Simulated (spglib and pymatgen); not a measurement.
CsMgAsH12O10 structure problem

Space group F-43m (No. 216); a = 10.132 Å, b = 10.132 Å, c = 10.132 Å, α = 90.00°, β = 90.00°, γ = 90.00°

```json
[
 {"atom": "Cs", "site": "4c", "symmetry": "-43m", "x": "0.2500", "y": "0.2500", "z": "0.2500"},
 {"atom": "Mg", "site": "4a", "symmetry": "-43m", "x": "0.0000", "y": "0.0000", "z": "0.0000"},
 {"atom": "H", "site": "48h", "symmetry": "..m", "x": "0.0567", "y": "0.0567", "z": "0.7389"},
 {"atom": "As", "site": "4d", "symmetry": "-43m", "x": "0.7500", "y": "0.7500", "z": "0.7500"},
 {"atom": "O", "site": "24f", "symmetry": "2.mm", "x": "0.0000", "y": "0.0000", "z": "0.2046"},
 {"atom": "O", "site": "16e", "symmetry": ".3m", "x": "0.6532", "y": "0.6532", "z": "0.6532"}
]
```

Primitive lattice vectors (Å):
```
0.0000  5.0658  5.0658
5.0658  0.0000  5.0658
5.0658  5.0658  0.0000
```

Question: Give the reciprocal lattice vectors (with 2π) and the volume of the Brillouin zone.

Answer: rows in 1/Å:
```
-0.6202   0.6202   0.6202
 0.6202  -0.6202   0.6202
 0.6202   0.6202  -0.6202
```

Zone volume 0.9540 Å⁻³.

Question: How many irreducible k-points remain of a Γ-centred 6×6×6 mesh, with time reversal?

Answer: 16 of 216.

Structure: Materials Project mp-1193046, relaxed with DFT. By spglib and pymatgen, symprec 0.01 Å.
